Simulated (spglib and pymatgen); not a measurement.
Simulated powder pattern, Fe Kα, λ = 1.93735 Å (kinematic, ideal powder, no thermal factors, no anomalous dispersion; the 14 strongest lines at most, above 1 %, up to 2θ = 90°):

| 2θ (°) | I/Imax (%) |
|---|---|
| 15.59 | 8.9 |
| 31.47 | 32 |
| 37.56 | 51 |
| 44.02 | 10 |
| 48.01 | 3.1 |
| 52.86 | 58 |
| 55.11 | 100 |
| 62.83 | 18 |
| 74.17 | 3.4 |
| 78.02 | 19 |
| 85.38 | 6.8 |
| 86.53 | 7.9 |
| 86.73 | 11 |
| 89.99 | 9.2 |

Task: Which structure gives this pattern?
A. Al3Ru2, I4/mmm (No. 139), a = b = 3.0778 Å, c = 14.2862 Å, α = β = γ = 90.00°
B. SiRu2, Pnma (No. 62), a = 5.2735 Å, b = 4.0101 Å, c = 7.3978 Å, α = β = γ = 90.00°
C. Si3Ru5, Pbam (No. 55), a = 5.2466 Å, b = 9.7820 Å, c = 4.0225 Å, α = β = γ = 90.00°
D. Te2Ru, Pnnm (No. 58), a = 5.3309 Å, b = 6.4375 Å, c = 4.0414 Å, α = β = γ = 90.00°

Result: A, Al3Ru2, I4/mmm (No. 139), a = b = 3.0778 Å, c = 14.2862 Å, α = β = γ = 90.00°

Other candidates: SiRu2, DFT-relaxed, Materials Project mp-10025; Te2Ru, DFT-relaxed, Materials Project mp-267; Si3Ru5, DFT-relaxed, Materials Project mp-1105935.

Coordinates from mp-1070580 of the Materials Project (computed, not measured). Worked out with spglib and pymatgen to 0.01 Å.
